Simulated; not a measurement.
**Li2HgTe2 (built on the sites of a database entry of K2HgO2): a soft mode frozen in**

Aim: this structure of Li2HgTe2 (built on the sites of a database entry of K2HgO2) is to be tested for unstable modes, and one is followed downhill.

Method: DFT LDA, scalar-relativistic, plane waves, PAW.

This is a report of a sequence of runs, with most program output left out.

The structure was built from a prototype and need not be the compound's stable phase.

## Step 1: Starting point

Symmetry: I4/mmm, No. 139, tetragonal system. Conventional cell: a = 4.109 Å, b = 4.109 Å, c = 16.503 Å, α = 90.00°, β = 90.00°, γ = 90.00°. Li has 5 Te at 2.91 to 2.94 Å nearest. Hg has 2 Te at 2.59 Å nearest. Nearest to Te lie 1 Hg at 2.59 Å and 5 Li at 2.91 to 2.94 Å. Farther neighbours and most contacts between anions are not listed.

Coordinates:

```cif
data_structure
_symmetry_space_group_name_H-M 'P 1'
_symmetry_Int_Tables_number 1
_cell_length_a 8.7481
_cell_length_b 8.7481
_cell_length_c 8.7481
_cell_angle_alpha 152.833
_cell_angle_beta 152.833
_cell_angle_gamma 38.799
_cell_volume 139.33
loop_
_atom_site_label
_atom_site_type_symbol
_atom_site_fract_x
_atom_site_fract_y
_atom_site_fract_z
_atom_site_occupancy
Li1 Li 0.33505 0.33505 0.00000 1
Li2 Li 0.66495 0.66495 0.00000 1
Hg3 Hg 0.00000 0.00000 0.00000 1
Te4 Te 0.15697 0.15697 0.00000 1
Te5 Te 0.84303 0.84303 0.00000 1
```

## Step 2: Zone-centre response

The cell comes from relaxations at this level that are not shown. The zone centre is the only wavevector solved here; it holds the modes that light can see, as far as symmetry allows. No field response is asked.

Contents of input.yaml:

```yaml
crystal:
  lattice:
    - [-2.0546133287, 2.0546133287, 8.2513960859]
    - [2.0546133287, -2.0546133287, 8.2513960859]
    - [2.0546133287, 2.0546133287, -8.2513960859]
  atoms:
    - { symbol: Li, position: [0.3350533855, 0.3350533855, 0.0] }
    - { symbol: Li, position: [0.6649466145, 0.6649466145, 0.0] }
    - { symbol: Hg, position: [0.0, 0.0, 0.0] }
    - { symbol: Te, position: [0.1569708864, 0.1569708864, 0.0] }
    - { symbol: Te, position: [0.8430291136, 0.8430291136, 0.0] }
kpoints:
  mp_grid: { grid: [12, 12, 12] }
hamiltonian:
  xc: lda
scf:
  occupations: { method: gaussian, width: 0.01 }
output:
  eigenvalues: true
phonons:
  method: dfpt
```

Run with:

```bash
$ dft run input.yaml --threads 8 --pin off --max-ram 14336MiB --backend cpu --events-out ev --progress --plain --runs-dir out
```

The job ended after 3.5 min (8 threads of Arm Neoverse V2, shared host; peak memory 4.3 GiB).

Numbers from this step:

```
gap on the k-mesh                                       : 0.1019 eV
volume per atom                                         : 27.87 Å³
sum-rule residual before enforcement                    : 2.85e-5 eV/Å²
point group                                             : 4/mmm
highest optical mode at the zone centre (no LO-TO term) : 209.1 cm⁻¹
lowest optical zone-centre mode                         : -41.78 cm⁻¹
```

Without the LO-TO term. Patterns of degenerate modes are one choice out of their space. The modes at Γ (shares of kinetic energy by element, %) (negative means imaginary):

```tsv
mode	frequency (cm⁻¹)	symmetry	Li %	Hg %	Te %
1	-41.8	Eg	6	0	94
2	-41.8	Eg	6	0	94
3	0.0	acoustic	3	43	54
4	0.0	acoustic	3	43	54
5	0.0	acoustic	3	43	54
6	35.8	Eu	1	57	42
7	35.8	Eu	1	57	42
8	149.9	A1g	5	0	95
9	192.1	A1g	95	0	5
10	197.4	Eu	96	0	4
11	197.4	Eu	96	0	4
12	203.5	A2u	88	1	10
13	206.2	Eg	94	0	6
14	206.2	Eg	94	0	6
15	209.1	A2u	9	56	35
```

Displacements in mode 2 (-41.8 cm⁻¹), the largest set to 1:
```
Li1  1.00 -0.02  0.00
Li2 -1.00  0.02  0.00
Hg3  0.00  0.00  0.00
Te4 -0.90  0.02  0.00
Te5  0.90 -0.02  0.00
```

Displacements in mode 14 (206.2 cm⁻¹), the largest set to 1:
```
Li1 -1.00  0.00  0.00
Li2  1.00  0.00  0.00
Hg3  0.00  0.00  0.00
Te4 -0.06  0.00  0.00
Te5  0.06  0.00  0.00
```

Before it was imposed, the acoustic sum rule was missed by 2.8e-5 eV/Å². Small misses are needed for a sound result but don't prove that mesh and cutoff are converged. The lowest optical mode is imaginary, 41.8i cm⁻¹, so the energy falls along it.

## Step 3: The mode frozen in, largest atomic shift 0 Å

The mode followed lies at Γ with frequency 41.8i cm⁻¹ and is 2-fold degenerate, the softest among the wavevectors solved. At small amplitude the distorted cell has space group no. 2 by a symmetry search on the positions. The undistorted cell that holds it gives the zero of energy on the same k mesh.

Edit input.yaml of step 2 so:

```diff
@@ -18,4 +18,4 @@
 output:
+  forces: true
+  stress: true
   eigenvalues: true
-phonons:
-  method: dfpt
```

It took 4.7 s on 8 threads; peak memory 0.9 GiB.

This step gave:

| Property | Result |
| --- | --- |
| pressure | -0.001338 GPa |
| energy from the undistorted cell | 0 meV/atom |

The run ends at a pressure of 0.00 GPa, with forces up to 5.6e-4 eV/Å.

## Step 4: The mode frozen in, largest atomic shift 0.6 Å

The atoms are moved along the unstable eigenvector, the largest shift by 0.6 Å, with the cell fixed.

input.yaml, the sections that differ from step 3:

```yaml
crystal:
  lattice:
    - [-2.0546133287, 2.0546133287, 8.2513960859]
    - [2.0546133287, -2.0546133287, 8.2513960859]
    - [2.0546133287, 2.0546133287, -8.2513960859]
  atoms:
    - { symbol: Li, position: [0.209356438, 0.4093503382, -0.0513999948] }
    - { symbol: Li, position: [0.790643562, 0.5906496618, 0.0513999948] }
    - { symbol: Hg, position: [0.0, 0.0, 0.0] }
    - { symbol: Te, position: [0.2699661929, 0.0901816197, 0.0462060399] }
    - { symbol: Te, position: [0.7300338071, 0.9098183803, -0.0462060399] }
# kpoints, hamiltonian, scf, output: as in step 3
```

The job ended after 24 s (8 threads; peak memory 2.6 GiB).

This step gave:

```
pressure                         : -0.8940 GPa
gap on the k-mesh                : 0 eV
energy from the undistorted cell : -18.53 meV/atom
```

The energy, extrapolated to zero smearing, is -18.53 meV/atom against the undistorted cell.

The run ends at a pressure of -0.89 GPa, with forces up to 0.14 eV/Å.

## Step 5: Energy along the mode, all amplitudes (two of the runs are shown above)

An imaginary frequency means negative curvature, so the energy should fall and then rise again as anharmonic terms take over.

Numbers from this step:

| Quantity | Value |
| --- | --- |
| depth at the lowest point sampled | 18.53 meV/atom |
| largest atomic shift at that point | 0.6 Å |

Table of energy from the parent by largest atomic shift:

```tsv
largest atomic shift (Å)	energy from the parent (meV/atom)
0.000	0
0.040	-0.225
0.080	-0.89
0.140	-2.64
0.220	-6.07
0.320	-11.2
0.450	-17.0
0.600	-18.5
```

Displacement at unit largest shift by atom:

```tsv
atom	x (Å)	y (Å)	z (Å)	size
Li1	0.51	-0.86	0.00	1.00
Li2	-0.51	0.86	0.00	1.00
Hg3	0.00	0.00	0.00	0.00
Te4	-0.46	0.77	0.00	0.90
Te5	0.46	-0.77	0.00	0.90
```

The lowest of the steps tried is the last one, at 0.6 Å, 18.5 meV/atom below the parent; the bottom of the well need not coincide with a step.

## Step 6: Relaxation from the frozen mode

Starting from the lowest point found, all atoms and the cell are let go, so that strain and other modes of the same symmetry can join in.

Edit input.yaml of step 4 so:

```diff
@@ -21 +21,10 @@
   eigenvalues: true
+  write_density: true
+  write_potential: true
+  elf: true
+  volumetric_format: npy
+relax:
+  adjacent_minimum: "off"
+  f_tol: 0.002
+  max_steps: 120
+  cell: { stress_tol: 0.03 }
```

Wall time 14 min (8 threads); peak memory 2.8 GiB.

Relaxation path (22 of 26):

```tsv
step	energy less that of the first step (eV)	largest force component (eV/Å)	pressure (GPa)	volume (Å³)
1	0.0000	0.1208	-0.89	139.33
2	-0.0676	0.0825	0.48	133.61
3	-0.1104	0.0657	0.21	133.43
5	-0.2288	0.0696	-0.05	126.74
6	-0.2004	0.2795	-0.54	125.37
7	-0.2339	0.0996	0.16	126.11
8	-0.2360	0.0210	0.04	125.78
9	-0.2376	0.0115	-0.04	126.27
11	-0.2386	0.0553	-0.11	126.45
12	-0.2391	0.0047	0.01	126.41
13	-0.2392	0.0055	-0.01	126.50
14	-0.2340	0.1810	-0.30	126.86
15	-0.2393	0.0066	-0.01	126.62
16	-0.2393	0.0090	0.02	126.74
18	-0.2395	0.0248	-0.05	126.81
19	-0.2395	0.0033	0.00	126.71
20	-0.2395	0.0083	-0.01	126.73
21	-0.2396	0.0016	0.00	126.71
22	-0.2396	0.0033	-0.02	126.76
24	-0.2396	0.0008	0.00	126.74
25	-0.2396	0.0006	0.00	126.73
26*	-0.2391	0.0005	-0.01	126.73
```

Relaxation steps marked * repeat the geometry before them on a plane-wave basis chosen anew for their cell, so energy and pressure can jump there. Other such steps can lie between the rows shown. Relaxation steps 6, 14, 16, 20 were tried and not accepted.

Forces are held to the 2 operations that the run works with; a distortion that breaks them can't arise in this run.

```tsv
cell as run	before	after	change
a (Å)	8.748	8.628	-1.4 %
b (Å)	8.748	7.661	-12.4 %
c (Å)	8.748	7.662	-12.4 %
α (°)	152.83	148.11	-3.1 %
β (°)	152.83	151.72	-0.7 %
γ (°)	38.80	41.70	+7.5 %
volume (Å³/atom)	27.87	25.35	-9.0 %
```

The atoms that moved most (Å, as changes of fractional coordinates times the final cell):

```tsv
atom	dx	dy	dz	length
Li1	-0.312	-0.340	-0.150	0.485
Li2	0.312	0.340	0.150	0.485
Te4	0.280	0.384	-0.059	0.479
Te5	-0.280	-0.384	0.059	0.479
```

The relaxed structure:

```xyz
5
Lattice="-2.1057 3.0349 7.7970 2.1035 -1.0223 7.2953 2.1054 1.0219 -7.2959" Properties=species:S:1:pos:R:3 pbc="T T T"
Li    0.0000   -0.1757    4.8435
Li   -0.0021    2.1883   10.2489
Hg    0.0000    0.0000    0.0000
Te   -0.0011    1.1587    2.3672
Te   -0.0011    0.8539   12.7251
```

This step gave:

```yaml
pressure: -0.006838 GPa
gap_on_the_k_mesh: 0.1406 eV
volume_per_atom: 25.35 Å³
```

Valence density in the ab plane of the cell as run, not the conventional one, at fractional z = 0.206, with atoms of Li and Te within 0.2 Å of it. It is the smooth field of the valence electrons, not physical close to the nuclei.

Ten steps, logarithmic in the rise over the least value, from '0' (0 e/Å³) to '9' (15 e/Å³), each cell a mean:
```
113454321233322100112221
111233211112221100011221
110112211001111100001111
100001110000011000000111
000000000000000000133100
000000000000000000157510
000000000000000000037851
000000011000000000004773
000000001100000000000353
000000000100000000000011
001100000000000000000000
011111100000000000000000
011222210000000000000000
111233321100000000000111
211234543210000000000122
332234776321000011000123
554224799742000011111124
676433589973100011111123
577643368985210011222112
357763236886321001222211
235664223465421001122221
```
Columns run along a (8.6 Å), rows up along b (7.7 Å). Atoms in or near the plane, at fractional coordinates: Li at (0.88, 0.67), Te at (0.36, 0.15).

Electrostatic potential energy in the ab plane of the cell as run, not the conventional one, at fractional z = 0.206, with atoms of Li and Te within 0.2 Å of it. With pseudopotentials it is smooth inside the atoms' cores, unlike the true potential.

Values in eV, 11 rows by 16 columns, each cell a mean:
```
  9   6  -4  -8   3   8   4  -3  -3   6   9   9   9   8   6   7
 10  10  10   8   7   9  10  10   9   9   9   7   5   7   9   9
 10  11  11  10  10  10  11  11  11  11  10   7  -5 -12   0   9
  9  11  10  10  10  10  11  11  12  11  11  10   3 -16 -21  -4
  4   9  10  10   9   9  10  11  12  12  11  11   9   5  -8 -10
  6   8  10  10   9   8   9  10  11  12  12  11  11  10   8   6
  9   8   6   5   7   9   9  10  11  12  12  12  11  10   9   9
  7   8   3 -10  -6  -2   6  10  11  11  11  11  11  10   8   5
-14  -5   4  -7   7   9  -2   3  10  11  10  10   9  10   7  -3
-19 -23 -15   0  -4   9  11  -2   3  10  10   9   6   7   8   2
  1 -17 -23 -13   3  -3   1   0  -8   7  10  10   7   4   5   8
```
Columns run along a (8.6 Å; values clipped at the 3rd and 97th percentile), rows up along b (7.7 Å). Atoms in or near the plane, at fractional coordinates: Li at (0.88, 0.67), Te at (0.36, 0.15).

ELF in the ab plane of the cell as run, not the conventional one, at fractional z = 0.206, with atoms of Li and Te within 0.2 Å of it. It is the smooth field of the valence electrons, not physical close to the nuclei.

Values, 11 rows by 16 columns, each cell a mean:
```
0.33 0.25 0.34 0.38 0.31 0.33 0.48 0.57 0.65 0.73 0.44 0.18 0.49 0.74 0.72 0.58
0.42 0.18 0.15 0.20 0.22 0.19 0.19 0.36 0.59 0.71 0.57 0.14 0.09 0.34 0.66 0.67
0.40 0.20 0.12 0.18 0.20 0.14 0.08 0.07 0.14 0.28 0.33 0.11 0.23 0.51 0.26 0.38
0.13 0.14 0.10 0.21 0.42 0.44 0.28 0.10 0.04 0.04 0.06 0.06 0.08 0.70 0.88 0.26
0.06 0.14 0.13 0.11 0.30 0.58 0.61 0.38 0.12 0.03 0.02 0.02 0.02 0.07 0.41 0.41
0.15 0.44 0.55 0.38 0.18 0.23 0.45 0.44 0.22 0.07 0.03 0.02 0.03 0.04 0.05 0.06
0.30 0.59 0.73 0.71 0.61 0.33 0.16 0.19 0.15 0.09 0.07 0.05 0.07 0.12 0.17 0.18
0.28 0.41 0.58 0.52 0.48 0.55 0.44 0.16 0.09 0.14 0.23 0.25 0.19 0.20 0.28 0.30
0.41 0.35 0.42 0.45 0.19 0.14 0.39 0.46 0.17 0.16 0.44 0.60 0.54 0.35 0.28 0.36
0.43 0.48 0.39 0.41 0.38 0.11 0.06 0.38 0.47 0.19 0.33 0.68 0.73 0.63 0.42 0.32
0.31 0.43 0.47 0.38 0.39 0.44 0.29 0.33 0.56 0.50 0.20 0.45 0.73 0.71 0.62 0.42
```
Columns run along a (8.6 Å), rows up along b (7.7 Å). Atoms in or near the plane, at fractional coordinates: Li at (0.88, 0.67), Te at (0.36, 0.15).

The distorted start has space group P-1; the relaxation ends in C2/m.

## Step 7: The new phase in its own primitive cell

The relaxed structure is symmetrised, reduced to its primitive cell and relaxed tightly, as its phonons need.

Contents of input.yaml:

```yaml
crystal:
  lattice:
    - [7.3668566045, -2.104441136, 0.0]
    - [7.3668566045, 2.104441136, 0.0]
    - [-0.0665577246, 0.0, 4.0871291385]
  atoms:
    - { symbol: Li, position: [0.3277601366, 0.3277601366, 0.1218523042] }
    - { symbol: Li, position: [0.6722398634, 0.6722398634, 0.8781476958] }
    - { symbol: Hg, position: [0.0, 0.0, 0.0] }
    - { symbol: Te, position: [0.149833144, 0.149833144, 0.3611113966] }
    - { symbol: Te, position: [0.850166856, 0.850166856, 0.6388886034] }
kpoints:
  mp_grid: { grid: [8, 8, 8] }
hamiltonian:
  xc: lda
scf:
  occupations: { method: gaussian, width: 0.01 }
output:
  forces: true
  stress: true
  eigenvalues: true
relax:
  adjacent_minimum: "off"
  f_tol: 0.001
  max_steps: 60
  cell: { stress_tol: 0.01 }
```

Wall time 18 s (8 threads); peak memory 0.9 GiB; 2.3 min of CPU time.

Little changed from the start: no atom moved by 0.005 Å and no cell edge by 0.1 %.

This step gave:

```
pressure           : -0.001096 GPa
gap on the k-mesh  : 0.1433 eV
volume per atom    : 25.34 Å³
direct gap on mesh : 0.4140 eV
```

The largest force component left is 0.26 meV/Å and the pressure is -0.001 GPa, within the tolerances set. The cell now holds 25.34 Å³/atom.

## Step 8: Modes of the new phase, k-mesh 8×8×8

A relaxed structure may still be a saddle point, so its zone-centre modes are computed. No field response is asked.

Contents of input.yaml:

```yaml
crystal:
  lattice:
    - [7.3625718529, -2.1048209765, 0.0034615383]
    - [7.3625718529, 2.1048209765, 0.0034615383]
    - [-0.0645985529, 0.0, 4.0878622233]
  atoms:
    - { symbol: Li, position: [0.3277761077, 0.3277761077, 0.1216059454] }
    - { symbol: Li, position: [0.6722238923, 0.6722238923, 0.8783940546] }
    - { symbol: Hg, position: [0.0, 0.0, 0.0] }
    - { symbol: Te, position: [0.1497973398, 0.1497973398, 0.361213147] }
    - { symbol: Te, position: [0.8502026602, 0.8502026602, 0.638786853] }
kpoints:
  mp_grid: { grid: [8, 8, 8] }
hamiltonian:
  xc: lda
scf:
  occupations: { method: gaussian, width: 0.01 }
output:
  eigenvalues: true
phonons:
  method: dfpt
```

It took 100 s on 8 threads; peak memory 2.3 GiB.

This step gave:

```yaml
sum_rule_residual_before_enforcement: 4.45e-5 eV/Å²
point_group: 2/m
highest_optical_mode_at_the_zone_centre_no_lo_to_term: 264.3 cm⁻¹
lowest_optical_zone_centre_mode: 20.95 cm⁻¹
```

Without the LO-TO term. Patterns of degenerate modes are one choice out of their space. Modes at Γ, with each element's share of the kinetic energy:

```tsv
mode	frequency (cm⁻¹)	symmetry	Li %	Hg %	Te %
1	0.0	acoustic	3	43	54
2	0.0	acoustic	3	43	54
3	0.0	acoustic	3	43	54
4	20.9	Bu	5	56	39
5	21.5	Bg	3	0	97
6	38.8	Au	2	57	41
7	73.0	Ag	2	0	98
8	132.8	Ag	9	0	91
9	150.5	Bu	93	3	4
10	169.9	Ag	90	0	10
11	192.4	Bu	0	55	45
12	199.2	Au	95	0	5
13	221.6	Bg	97	0	3
14	264.0	Bu	96	1	3
15	264.3	Ag	98	0	2
```

Displacements in mode 4 (20.9 cm⁻¹), the largest set to 1:
```
Li1 -0.10  0.00 -1.00
Li2 -0.10  0.00 -1.00
Hg3 -0.43  0.00  0.75
Te4  0.34  0.00 -0.53
Te5  0.34  0.00 -0.53
```

Displacements in mode 15 (264.3 cm⁻¹), the largest set to 1:
```
Li1 -1.00  0.00  0.40
Li2  1.00  0.00 -0.40
Hg3  0.00  0.00  0.00
Te4  0.03  0.00  0.01
Te5 -0.03  0.00 -0.01
```

Before it was imposed, the acoustic sum rule was missed by 4.5e-5 eV/Å². Small misses are needed for a sound result but don't prove that mesh and cutoff are converged. The lowest optical mode is real, 20.9 cm⁻¹.

## Step 9: The phases reached

The phases reached along the modes that were followed are set side by side.

Energies are those of the first relaxation, on the mesh of the frozen mode; space group, volume and gap are those of the last relaxation. Phases, by row:

```tsv
mode frozen in	space group	energy from parent (meV/atom)	volume (Å³/atom)	gap on mesh (eV)	lowest zone-centre optical mode (cm⁻¹)	largest shift (Å)
parent	I4/mmm	0	27.87	0.102	–	–
q = (0, 0, 0), 42i cm⁻¹	C2/m	-66.34	25.34	0.143	21	0.876
q = (0, 0, 0), 42i cm⁻¹	C2/m	-66.34	25.34	0.143	20.9	0.876
```

## Step 10: Outcome

```
unstable mode of the parent                                                      : q = (0, 0, 0), 42i cm⁻¹
depth at the lowest point sampled                                                : 18.5 meV/atom
largest atomic shift at that point                                               : 0.6 Å
space group reached (within 0.01 Å)                                              : C2/m
energy gained over the parent (first relaxation, on the mesh of the frozen mode) : 66.3 meV/atom
volume per atom, phase reached                                                   : 25.3 Å³
gap on the k-mesh, phase reached                                                 : 0.143 eV
lowest optical zone-centre mode, phase reached                                   : 20.9 cm⁻¹
highest optical mode at the zone centre (no LO-TO term), phase reached           : 264 cm⁻¹
```

**Reading.** Along this mode the structure falls into C2/m, 66.3 meV/atom below the parent. At the parent's cell the well is 18.53 meV/atom deep on the steps tried, with its lowest point at a shift of 0.6 Å. That is the last step tried, so the steps alone don't bracket the bottom of the well. Relaxing atoms and cell changes the gain by +47.82 meV/atom against the lowest step (energies at zero smearing). Most of the total comes from this relaxation. The new phase has no imaginary mode at the zone centre of its cell; other wavevectors were not checked. Each path keeps the symmetry of its pattern, so a lower phase may lie along a pattern not tried. Spin-orbit coupling is left out, which can matter for the heavy elements here. The starting cell was built on a prototype and not taken from a measurement, so the phase need not exist.

[Logs are printed without paths, hosts, clocks, repeated set-up lines and the standing remarks that a program may print on its own settings, such as how far it seeks lower states.]

[Hosts, paths, dates, database ids (printed as entryN), source tags and the programs' standing remarks are cut or masked in the printed files.]
